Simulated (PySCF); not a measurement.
Gas-phase reaction: 3 Cl2 + 2 c-Si3H6 ⇌ 2 H3SiSiCl3 + Si2H6

Computed with PySCF and rigid-rotor harmonic-oscillator thermochemistry at 1 bar. † marks an energy on the PBE0/def2-TZVP geometry and frequencies; other levels use their own. MP2 and CCSD(T) freeze the core. 6-31G* has spherical d functions here. All species are closed-shell singlets. B3LYP is the form with VWN-RPA correlation. c-Si3H6, H3SiSiCl3: computed as isolated molecules; such fragments, hydroxides, amides, oligomers or adducts are transient or little studied in the gas. MP2 isn't extrapolated to the basis-set limit; its ΔH°(298 K) is -1421.2 kJ in def2-SVP and -1420.1 kJ in def2-TZVPP. CCSD(T) isn't extrapolated to the basis-set limit. The harmonic model lacks anharmonicity and excited electronic states, which grow with temperature; levels with a mode under 35 cm⁻¹ are left out. Internal rotation in H3SiSiCl3, Si2H6 is treated as a harmonic vibration of one conformer, which makes the entropy rough.

```tsv
level	ΔE electronic, kJ	ΔH°(298 K), kJ	ΔS°(298 K), J/K	ΔG°(2500 K), kJ
B3LYP/6-31G*	-1323	-1304	-257	-694
BLYP/def2-TZVP†	-1255	-1237	-256	-630
CCSD(T)/def2-SVP†	-1368	-1350	-256	-743
HF/def2-TZVP†	-1445	-1427	-256	-820
MP2/def2-SVP†	-1439	-1421	-256	-815
MP2/def2-TZVPP†	-1438	-1420	-256	-813
PBE0/def2-SVP†	-1349	-1331	-256	-724
LDA/def2-TZVP†	-1300	-1282	-256	-675
ωB97M-V/def2-TZVP†	-1378	-1360	-256	-754
```
ΔH° is lowest at HF/def2-TZVP† and highest at BLYP/def2-TZVP†. No reference value is set beside these.
